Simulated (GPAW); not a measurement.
The O K edge of atom 3 in CsSO3 (R3m), with 1 S at 1.50 Å (terminal, site symmetry m), was computed in 2 ways: excited-electron core hole (neutral cell) and half core hole. Program and functional: GPAW, LDA, Gaussian full width 0.9 eV up to 4 eV, rising linearly to 3.5 eV at 25 eV; cells of 10 atoms.

Each run is counted from its own lowest empty level or Fermi level and scaled to a mean of 1 over its first 20 eV.

```tsv
E (eV)	run 1	run 2
-2.0	0.00	0.00
-1.5	0.00	0.00
-1.0	0.00	0.01
-0.5	0.06	0.22
0.0	0.18	0.72
0.5	0.10	0.45
1.0	0.01	0.06
1.5	0.00	0.00
2.0	0.00	0.00
2.5	0.04	0.00
3.0	0.34	0.00
3.5	1.29	0.03
4.0	2.17	0.22
4.5	2.60	0.80
5.0	2.83	1.73
5.5	2.79	2.49
6.0	2.41	2.86
6.5	1.99	2.98
7.0	1.74	2.80
7.5	1.40	2.38
8.0	0.94	1.99
8.5	0.62	1.48
9.0	0.52	0.93
9.5	0.55	0.62
10.0	0.64	0.56
10.5	0.78	0.61
11.0	0.90	0.73
11.5	0.95	0.87
12.0	0.92	0.99
12.5	0.84	1.04
13.0	0.79	0.99
13.5	0.80	0.91
14.0	0.86	0.87
14.5	0.92	0.88
15.0	0.96	0.93
15.5	0.94	0.97
16.0	0.91	0.98
16.5	0.87	0.95
17.0	0.85	0.90
17.5	0.85	0.86
18.0	0.84	0.84
18.5	0.83	0.84
19.0	0.82	0.83
19.5	0.81	0.82
20.0	0.80	0.80
20.5	0.80	0.79
21.0	0.80	0.78
21.5	0.81	0.78
22.0	0.82	0.78
22.5	0.82	0.79
23.0	0.83	0.79
23.5	0.83	0.80
24.0	0.83	0.80
24.5	0.83	0.80
25.0	0.83	0.81
25.5	0.83	0.81
26.0	0.83	0.81
26.5	0.83	0.82
27.0	0.84	0.82
27.5	0.86	0.82
28.0	0.87	0.83
28.5	0.89	0.84
29.0	0.91	0.85
29.5	0.92	0.87
30.0	0.92	0.89
30.5	0.90	0.90
31.0	0.88	0.90
31.5	0.85	0.89
32.0	0.82	0.88
```

Question: Which run is which?

Run 1: excited-electron core hole (neutral cell) (area from −2 to 6 eV 6.8, main maxima 0.1 eV (0.18), 5.2 eV (2.86), 11.5 eV (0.95) and 15.1 eV (0.96)). Run 2: half core hole (area from −2 to 6 eV 4.1, main maxima 0.1 eV (0.75), 6.5 eV (2.98), 12.4 eV (1.04) and 15.8 eV (0.98)). 

Wall times in the study that this comes from, which may hold more runs than are used here (GPAW, LDA, CsSO3, cutoff 500 eV), all on 4 MPI ranks of AMD EPYC 9R14 (Zen 4), shared host:

| run | atoms | k-mesh | spectrum's k-mesh | empty bands | core hole | wall time |
| --- | --- | --- | --- | --- | --- | --- |
| SCF | 5 | 5×5×5 | – | – | – | 14 s |
| core-level spectrum | 10 | 3×3×3 | 4×4×4 | 145 | XCH | 2 min |
| core-level spectrum | 10 | 3×3×3 | 4×4×4 | 145 | HCH | 2.1 min |

[Banner, clock and machine lines of the logs are left out without a mark of their own.]

[Logs are printed without paths, hosts, clocks, repeated set-up lines and the standing remarks that a program may print on its own settings, such as how far it seeks lower states.]

[Hosts, paths, dates, database ids (printed as entryN), source tags and the programs' standing remarks are cut or masked in the printed files.]

[Lists of maxima count a maximum above −3 eV only where it reaches 4 % of the highest in the window and stands out from its surroundings by 2 % of it (1.5 % where it reaches 55 %); shoulders and weaker maxima are passed over, and of the rest the first, up to two pre-edge ones and the few strongest are named.]
